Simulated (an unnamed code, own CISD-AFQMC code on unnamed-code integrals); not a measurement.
H2B, SMILES `[BH2-]` (near-degenerate triplet) (charge -1, multiplicity 3). This triplet lies within 0.05 eV of the relaxed singlet at the level composite: frozen-core CCSD(T) with HF/aug-cc-pV5Z and the correlation energy extrapolated as X^-3 from aug-cc-pVQZ and aug-cc-pV5Z, plus CCSDT(Q) minus CCSD(T) in aug-cc-pVTZ // PBE0-D3(BJ)/def2-TZVPD (unnamed code).

Cartesian coordinates (Å):
SMILES: [BH2-]
```xyz
3

B     -0.0012     0.3474     0.0000
H     -1.0905    -0.1775     0.0000
H      1.0917    -0.1700     0.0000
```
Charge -1, spin multiplicity 3.

Frozen-core energies in aug-cc-pVTZ from the unnamed code at a geometry from PBE0-D3(BJ)/def2-TZVPD; the HF reference has <S^2> = 2.01 and the T1 diagnostic is 0.021.

```csv
level,energy (Ha)
HF,-25.74513
MP2,-25.84945
CCSD,-25.86822
CCSD(T),-25.87225
```

Question: Estimate the energies of CCSDT, phaseless AFQMC, CISD trial (own CISD-AFQMC code on the unnamed code integrals; ±0.09 mHa) and CCSDT(Q), and give each level's difference from CCSDT(Q).

Answer: 
```tsv
level	energy (Ha)	difference from CCSDT(Q) (mHa)
MP2	-25.84945	23.66
CCSD	-25.86822	4.88
CCSD(T)	-25.87225	0.86
CCSDT	-25.87297	0.13
phaseless AFQMC, CISD trial (own CISD-AFQMC code on the unnamed code integrals; ±0.09 mHa)	-25.87258	0.52
CCSDT(Q)	-25.87310	0.00
```
